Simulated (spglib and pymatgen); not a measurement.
```
Sc2Te3
1.0
    0.00000     5.88424    12.42971
    4.16338     0.00000    12.42971
    4.16338     5.88424     0.00000
Sc Te
8 12
Cartesian
  2.08169   2.94212   8.25880
  2.08169   2.94212   4.17092
  4.16338   5.88424  22.81549
  4.16338   5.88424   2.04394
  2.08169   2.94212   0.00820
  2.08169   2.94212  12.42151
  4.16338   5.88424   6.20665
  4.16338   5.88424  18.65278
  4.17196   8.82636  18.64457
  8.31818   8.82636  18.64457
  6.23649   5.88424  12.42971
  2.09027   5.88424  12.42971
  4.17670   8.84354  10.37533
  4.15006   2.92494  10.37533
  4.17670   2.92494  14.48410
  4.15006   8.84354  14.48410
  2.06837   5.86706   8.26924
  6.25839   5.90142   8.26924
  2.06837   5.90142  16.59019
  6.25839   5.86706  16.59019
```

Task: Find the space group, the conventional cell and the occupied Wyckoff positions.

Result: Orthorhombic, point group mmm, Pearson symbol oF80; the primitive cell holds 20 atoms. Sites, in one of the equivalent choices of origin:

Space group Fddd, origin choice 1 (No. 70); a = 8.3268 Å, b = 11.7685 Å, c = 24.8594 Å, α = β = γ = 90.00°

| atom | site | symmetry | x | y | z |
|---|---|---|---|---|---|
| Sc | 16g | ..2 | 0.0000 | 0.0000 | 0.0822 |
| Sc | 16g | ..2 | 0.0000 | 0.0000 | 0.2497 |
| Te | 16e | 2.. | 0.2510 | 0.0000 | 0.0000 |
| Te | 32h | 1 | 0.0016 | 0.2485 | 0.0826 |

Coordinates from mp-12383 of the Materials Project (computed, not measured). (spglib and pymatgen; tolerance 0.01 Å.)
